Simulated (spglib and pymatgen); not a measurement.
```
CELL_PARAMETERS angstrom
      0.00000     5.32940     5.32940
      5.32940     0.00000     5.32940
      5.32940     5.32940     0.00000
ATOMIC_POSITIONS crystal
  Dy 0.12500 0.62500 0.12500
  Dy 0.12500 0.12500 0.12500
  Dy 0.62500 0.12500 0.12500
  Dy 0.12500 0.12500 0.62500
  Pb 0.62500 0.62500 0.62500
  Pb 0.12500 0.62500 0.62500
  Pb 0.62500 0.62500 0.12500
  Pb 0.62500 0.12500 0.62500
  O  0.27652 0.72348 0.72348
  O  0.97348 0.52652 0.97348
  O  0.72348 0.27652 0.27652
  O  0.52652 0.97348 0.52652
  O  0.72348 0.27652 0.72348
  O  0.97348 0.97348 0.52652
  O  0.27652 0.72348 0.27652
  O  0.52652 0.52652 0.97348
  O  0.72348 0.72348 0.27652
  O  0.52652 0.97348 0.97348
  O  0.27652 0.27652 0.72348
  O  0.97348 0.52652 0.52652
  O  0.00000 0.00000 0.00000
  O  0.25000 0.25000 0.25000
```

Problem. Give the reciprocal lattice vectors (with 2π) and the volume of the Brillouin zone.

Solution. rows in 1/Å:
```
-0.5895   0.5895   0.5895
 0.5895  -0.5895   0.5895
 0.5895   0.5895  -0.5895
```

Zone volume 0.8194 Å⁻³.

Problem. Reduce the Γ-centred 6×6×6 Monkhorst–Pack mesh by symmetry and time reversal: how many points are left?

Solution. 16 of 216.

The structure is the DFT-relaxed one (GGA, GGA+U or r2SCAN) of Materials Project entry mp-769222. (spglib and pymatgen; tolerance 0.01 Å.)
